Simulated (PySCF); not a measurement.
Gas-phase reaction: Li2O + Cl2 → 2 LiCl + O

Computed with PySCF and rigid-rotor harmonic-oscillator thermochemistry at 1 bar. The comparison is the NASA 1993 polynomial table, which mixes measured and estimated data. † marks an energy on the PBE0/def2-TZVP geometry and frequencies; other levels use their own. CCSD(T) freezes the core. 6-31G* has spherical d functions here. Open shells (unrestricted): O (multiplicity 3, electronic degeneracy 9); the rest are closed-shell singlets. Spin-orbit splitting is ignored; it lowers the true energy and changes the entropy of O. For Li the outer core is correlated in a valence basis, which is rough. CCSD(T) isn't extrapolated to the basis-set limit; its ΔH°(298 K) is -21.3 kJ in def2-SVP and -3.7 kJ in def2-TZVPP. The harmonic model lacks anharmonicity and excited electronic states, which grow with temperature; levels with a mode under 35 cm⁻¹ are left out. The table's entry may be an old estimate for Li2O (not checked at source). Warning, large T1 diagnostic: Li2O (CCSD(T)/def2-SVP†, CCSD(T)/def2-TZVPP†).

```
level                ΔH°(298 K), kJ  minus table  ΔG°(1800 K), kJ
-------------------  --------------  -----------  ---------------
table                          24.7            -           -218.9
BLYP/def2-TZVP†                76.5         51.8           -166.9
CCSD(T)/def2-SVP†             -21.3        -46.0           -264.8
CCSD(T)/def2-TZVPP†            -3.7        -28.4           -247.1
HF/6-31G*                    -322.5       -347.2           -568.5
PBE/def2-TZVP†                 87.1         62.4           -156.4
PBE0/def2-QZVP†                12.9        -11.8           -230.5
r2SCAN/def2-TZVP†              17.4         -7.3           -226.0
```
